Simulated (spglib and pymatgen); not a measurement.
**SnBr$_{4}$: one structure**

This cell was written in a non-standard basis with a shifted origin.

```yaml
crystal:
  lattice:
    - [8.29617, 7.13445, 10.47345]
    - [-2.29458, 7.13445, 10.47345]
    - [-2.29458, 0.00000, 10.47345]
  atoms:
    - { symbol: Br, position: [0.17985, 0.69489, 0.86464] }
    - { symbol: Br, position: [0.67168, 0.19248, 0.36621] }
    - { symbol: Br, position: [0.80121, 0.90271, 0.88965] }
    - { symbol: Br, position: [0.41923, 0.45605, 0.62105] }
    - { symbol: Br, position: [0.54876, 0.81540, 0.99537] }
    - { symbol: Br, position: [0.04059, 0.33415, 0.47578] }
    - { symbol: Br, position: [0.80121, 0.57407, 0.71829] }
    - { symbol: Br, position: [0.17985, 0.02461, 0.03492] }
    - { symbol: Br, position: [0.67168, 0.54336, 0.51533] }
    - { symbol: Br, position: [0.29877, 0.08891, 0.23106] }
    - { symbol: Br, position: [0.41923, 0.78469, 0.79241] }
    - { symbol: Br, position: [0.29877, 0.39275, 0.42722] }
    - { symbol: Br, position: [0.04059, 0.66387, 0.64606] }
    - { symbol: Br, position: [0.92167, 0.96601, 0.08348] }
    - { symbol: Br, position: [0.54876, 0.16628, 0.14449] }
    - { symbol: Br, position: [0.92167, 0.26985, 0.27964] }
    - { symbol: Sn, position: [0.85823, 0.35394, 0.69948] }
    - { symbol: Sn, position: [0.36221, 0.34996, 0.96608] }
    - { symbol: Sn, position: [0.85823, 0.00880, 0.54462] }
    - { symbol: Sn, position: [0.36221, 0.00482, 0.81122] }
```

Task: Determine the space group and list the independent atoms.

Result: Monoclinic, point group 2/m, Pearson symbol mP20; the primitive cell holds 20 atoms. Sites, in one of the equivalent choices of origin:

Space group P2₁/c (No. 14); a = 10.5907 Å, b = 7.1344 Å, c = 10.7219 Å, α = γ = 90.00°, β = 102.36°

| atom | site | symmetry | x | y | z |
|---|---|---|---|---|---|
| Sn | 4e | 1 | 0.2480 | 0.4226 | 0.3667 |
| Br | 4e | 1 | 0.1910 | 0.9143 | 0.0486 |
| Br | 4e | 1 | 0.0615 | 0.4254 | 0.1854 |
| Br | 4e | 1 | 0.3115 | 0.0981 | 0.4262 |
| Br | 4e | 1 | 0.5696 | 0.0851 | 0.1944 |

Structure: Materials Project mp-23216, relaxed with DFT. Analysis: spglib and pymatgen, 0.01 Å.
